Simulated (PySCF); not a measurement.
Gas-phase reaction: 3 SiH + 2 H₂O ⇌ 2 H₂SiO + SiH₃

Energies from PySCF, thermal terms from the rigid-rotor harmonic-oscillator model, ideal gas at 1 bar. † marks an energy on the PBE0/def2-TZVP geometry and frequencies; other levels use their own. MP2 freezes the core. 6-31G* has spherical d functions here. Open shells (unrestricted): SiH (multiplicity 2, electronic degeneracy 4), SiH₃ (multiplicity 2); the rest are closed-shell singlets. Spin-orbit splitting is ignored; it lowers the true energy and changes the entropy of SiH. H₂SiO: computed as isolated molecules; such fragments, hydroxides, amides, oligomers or adducts are transient or little studied in the gas. MP2 isn't extrapolated to the basis-set limit; its ΔH°(298 K) is -637.3 kJ in def2-SVP and -687.1 kJ in def2-TZVPP. The harmonic model lacks anharmonicity and excited electronic states, which grow with temperature; levels with a mode under 35 cm⁻¹ are left out.

```tsv
level	ΔE electronic, kJ	ΔH°(298 K), kJ	ΔS°(298 K), J/K	ΔG°(1000 K), kJ
BLYP/def2-TZVP†	-635	-646	-286	-358
HF/6-31G*	-483	-491	-288	-196
MP2/def2-TZVPP†	-676	-687	-286	-398
PBE/def2-SVP	-639	-650	-285	-363
ωB97X-V/def2-TZVP†	-660	-671	-286	-382
```
ΔH° is lowest at MP2/def2-TZVPP† and highest at HF/6-31G*. No reference value is set beside these.
